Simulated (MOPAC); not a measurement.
Job for MOPAC: PM6 on BeF+, 2S+1 = 1, a point of a bond scan (R = 1.326 Å). Charge +1.

```
PM6 1SCF PRECISE CHARGE=1 THREADS=1
BeF

Be     0.00000000 1     0.00000000 1     0.00000000 1
F      0.00000000 1     0.00000000 1     1.32557700 1
```

The log:

```
*******************************************************************************
 **                                                                           **
 **                              MOPAC v23.2.5                                **
 **                                                                           **
 *******************************************************************************
 ** MOPAC's Digital Object Identifier: https://doi.org/10.5281/zenodo.6511958 **
 **                                                                           **
 ** Please cite the open-source release paper for use of this MOPAC version:  **
 ** J. E. Moussa and J. J. P. Stewart (2026)                                  **
 ** MOPAC: An open-source semiempirical molecular orbital program             **
 ** J. Open Source Softw., 11(119), 8025, https://doi.org/10.21105/joss.08025 **
 *******************************************************************************

                              PM6 CALCULATION RESULTS

 *******************************************************************************
 *  PM6        - The PM6 Hamiltonian to be used
 *
 *
 *
 *                 CHARGE ON SYSTEM = +1
 *
 *
 *
 *  PRECISE    - TIGHTER CRITERIA TO BE USED
 *  1SCF       - DO 1 SCF AND THEN STOP
 *  THREADS=1  - MULTI-THREADING NOT USED
 *  T=         - A TIME OF 172800.0 SECONDS REQUESTED
 *  DUMP=N     - RESTART FILE WRITTEN EVERY 7200.0 SECONDS REQUESTED
 *******************************************************************************
PM6 1SCF PRECISE CHARGE=1 THREADS=1
 BeF

   ATOM   CHEMICAL          X               Y               Z
  NUMBER   SYMBOL      (ANGSTROMS)     (ANGSTROMS)     (ANGSTROMS)

     1      Be          0.00000000  *   0.00000000  *   0.00000000  *
     2       F          0.00000000  *   0.00000000  *   1.32557700  *



          CARTESIAN COORDINATES

    NO.       ATOM           X           Y           Z

     1        Be          0.0000      0.0000      0.0000
     2         F          0.0000      0.0000      1.3256

 General Reference for PM6:
 "Optimization of Parameters for Semiempirical Methods V: Modification of NDDO Approximations
 and Application to 70 Elements", J. J. P. Stewart, J. Mol. Mod., 13, 1173-1213 (2007)
 URL: https://link.springer.com/article/10.1007/s00894-007-0233-4

           Empirical Formula: Be F  =     2 atoms



      MOLECULAR POINT GROUP   :   C*v


      RHF CALCULATION, NO. OF DOUBLY OCCUPIED LEVELS = 4


 -------------------------------------------------------------------------------
 PM6 1SCF PRECISE CHARGE=1 THREADS=1
 BeF



     1SCF WAS SPECIFIED, SO BFGS WAS NOT USED
     SCF FIELD WAS ACHIEVED


                              PM6 CALCULATION
                                                       MOPAC v23.2.5 Linux




          FINAL HEAT OF FORMATION =        149.04907 KCAL/MOL =     623.62129 KJ/MOL


          COSMO AREA              =         66.50 SQUARE ANGSTROMS
          COSMO VOLUME            =         49.87 CUBIC ANGSTROMS

          IONIZATION POTENTIAL    =         21.667629 EV
          HOMO LUMO ENERGIES (EV) =        -21.668 -7.828
          NO. OF FILLED LEVELS    =          4
          MOLECULAR WEIGHT        =         28.0106         POINT GROUP:  C*v

          MOLECULAR DIMENSIONS (Angstroms)

            Atom       Atom       Distance
            F     2   Be     1     1.32558
            F     2   Be     1     0.00000
           Be     1    F     2     0.00000


          SCF CALCULATIONS        =          1





   ATOM   CHEMICAL          X               Y               Z
  NUMBER   SYMBOL      (ANGSTROMS)     (ANGSTROMS)     (ANGSTROMS)

     1      Be          0.00000000  *   0.00000000  *   0.00000000  *
     2       F          0.00000000  *   0.00000000  *   1.32557700  *

                             CARTESIAN COORDINATES

   1   Be        0.000000000     0.000000000     0.000000000
   2    F        0.000000000     0.000000000     1.325577000


           Empirical Formula: Be F  =     2 atoms



      MOLECULAR POINT GROUP   :   C*v


                  EIGENVALUES
 -47.29167 -22.16697 -21.66763 -21.66763  -7.82849  -5.36646  -5.36646  -2.63610


              NET ATOMIC CHARGES AND DIPOLE CONTRIBUTIONS

  ATOM NO.   TYPE          CHARGE      No. of ELECS.   s-Pop       p-Pop
    1         Be           1.215265        0.7847     0.24141     0.54333
    2          F          -0.215265        7.2153     1.92602     5.28924
 DIPOLE           X         Y         Z       TOTAL
 POINT-CHG.     0.000     0.000    -5.689     5.689
 HYBRID        -0.000     0.000    -1.718     1.718
 SUM           -0.000     0.000    -7.407     7.407


          ATOMIC ORBITAL ELECTRON POPULATIONS

     Atom    s        px        py        pz
    1 Be   0.24141   0.13228   0.13228   0.27877
    2  F   1.92602   1.86772   1.86772   1.55380

 **********************
 *                    *
 * JOB ENDED NORMALLY *
 *                    *
 **********************




 == MOPAC DONE ==
```

The run finished.

Cost: about 0.020 core-seconds (a rough figure).
